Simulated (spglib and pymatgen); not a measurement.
An unreduced description of a crystal follows.

```cif
data_Br20K4Sr8
_chemical_formula_sum 'Br20 K4 Sr8'
_space_group_name_H-M_alt 'P 1'
_space_group_IT_number 1
_cell_length_a 9.31956
_cell_length_b 12.51405
_cell_length_c 15.80744
_cell_angle_alpha 110.698
_cell_angle_beta 89.934
_cell_angle_gamma 138.136
loop_
_space_group_symop_operation_xyz
  'x, y, z'
loop_
_atom_site_label
_atom_site_type_symbol
_atom_site_fract_x
_atom_site_fract_y
_atom_site_fract_z
_atom_site_occupancy
Br1 Br 0.79585 0.13334 0.56956 1
Br2 Br 0.69005 0.02674 0.24976 1
Br3 Br 0.22875 0.74724 0.35286 1
Br4 Br 0.62775 0.22484 0.15246 1
Br5 Br 0.31605 0.41094 0.84536 1
Br6 Br 0.13505 0.47254 0.06956 1
Br7 Br 0.90675 0.42524 0.85286 1
Br8 Br 0.54045 0.56114 0.65996 1
Br9 Br 0.20485 0.22554 0.15996 1
Br10 Br 0.67475 0.46414 0.03696 1
Br11 Br 0.60285 0.93954 0.74976 1
Br12 Br 0.56935 0.89554 0.96836 1
Br13 Br 0.72145 0.49954 0.43576 1
Br14 Br 0.25365 0.03254 0.75556 1
Br15 Br 0.94975 0.54684 0.65246 1
Br16 Br 0.06065 0.83874 0.93576 1
Br17 Br 0.65165 0.74654 0.34536 1
Br18 Br 0.18175 0.50794 0.46836 1
Br19 Br 0.28715 0.07654 0.53696 1
Br20 Br 0.16645 0.94534 0.25556 1
K1 K 0.78755 0.85114 0.58106 1
K2 K 0.14235 0.19434 0.42426 1
K3 K 0.06895 0.12094 0.92426 1
K4 K 0.71415 0.77774 0.08106 1
Sr1 Sr 0.22635 0.78544 0.07456 1
Sr2 Sr 0.58515 0.14164 0.93076 1
Sr3 Sr 0.75295 0.56154 0.25866 1
Sr4 Sr 0.10355 0.41054 0.24666 1
Sr5 Sr 0.63015 0.18664 0.43076 1
Sr6 Sr 0.24255 0.54954 0.74666 1
Sr7 Sr 0.61395 0.42254 0.75866 1
Sr8 Sr 0.27135 0.83044 0.57456 1
```

**Question.** What is the symmetry of this crystal? Give space group, standard cell and sites.

**Answer.** Monoclinic, point group 2/m, Pearson symbol mP32; the primitive cell holds 32 atoms. Sites, in one of the equivalent choices of origin:

Space group P2₁/c (No. 14); a = 9.3196 Å, b = 8.3515 Å, c = 13.4212 Å, α = γ = 90.00°, β = 90.08°

```csv
atom,site,symmetry,x,y,z
K,4e,1,0.4942,0.4633,0.1716
Sr,4e,1,0.0013,0.9775,0.3219
Sr,4e,1,0.2508,0.9305,0.0060
Br,4e,1,0.4629,0.3322,0.4073
Br,4e,1,0.2203,0.1696,0.1831
Br,4e,1,0.7684,0.1938,0.2157
Br,4e,1,0.2211,0.5436,0.0029
Br,4e,1,0.0393,0.3390,0.3998
```

The structure is the DFT-relaxed one (GGA, GGA+U or r2SCAN) of Materials Project entry mp-1211375. Analysis: spglib and pymatgen, 0.01 Å.
